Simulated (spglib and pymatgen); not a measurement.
```cif
data_Dy8Se16Sr4
_chemical_formula_sum 'Sr4 Dy8 Se16'
_space_group_name_H-M_alt 'Pnma'
_space_group_IT_number 62
_space_group_name_Hall '-P 2ac 2n'
_cell_length_a 12.58885
_cell_length_b 4.13987
_cell_length_c 14.94418
_cell_angle_alpha 90.000
_cell_angle_beta 90.000
_cell_angle_gamma 90.000
loop_
_space_group_symop_operation_xyz
  'x, y, z'
  '-x, -y, -z'
  '-x+1/2, -y, z+1/2'
  'x+1/2, y, -z+1/2'
  'x+1/2, -y+1/2, -z+1/2'
  '-x+1/2, y+1/2, z+1/2'
  '-x, y+1/2, -z'
  'x, -y+1/2, z'
loop_
_atom_site_label
_atom_site_type_symbol
_atom_site_symmetry_multiplicity
_atom_site_Wyckoff_symbol
_atom_site_fract_x
_atom_site_fract_y
_atom_site_fract_z
_atom_site_occupancy
Sr1 Sr 4 c 0.25836 0.25000 0.16400 1
Dy1 Dy 4 c 0.43523 0.25000 0.38923 1
Dy2 Dy 4 c 0.08180 0.75000 0.40128 1
Se1 Se 4 c 0.08857 0.75000 0.07790 1
Se2 Se 4 c 0.02450 0.25000 0.28451 1
Se3 Se 4 c 0.12988 0.25000 0.52905 1
Se4 Se 4 c 0.20681 0.25000 0.82757 1
```

**Question.** How many optical modes are there at Γ, of which symmetry, and which show in IR and Raman spectra?

**Answer.** Point group mmm, 28 atoms in the primitive cell, 84 modes. Γ = 14Ag + 7B1g + 14B2g + 7B3g + 7Au + 14B1u + 7B2u + 14B3u. Acoustic: B1u + B2u + B3u. IR active: 13B1u + 6B2u + 13B3u. Raman active: 14Ag + 7B1g + 14B2g + 7B3g. Silent: 7Au. (Labels as in phonopy's character tables, standard setting.)

The structure is the DFT-relaxed one (GGA, GGA+U or r2SCAN) of Materials Project entry mp-862729. Analysis: spglib and pymatgen, 0.01 Å.
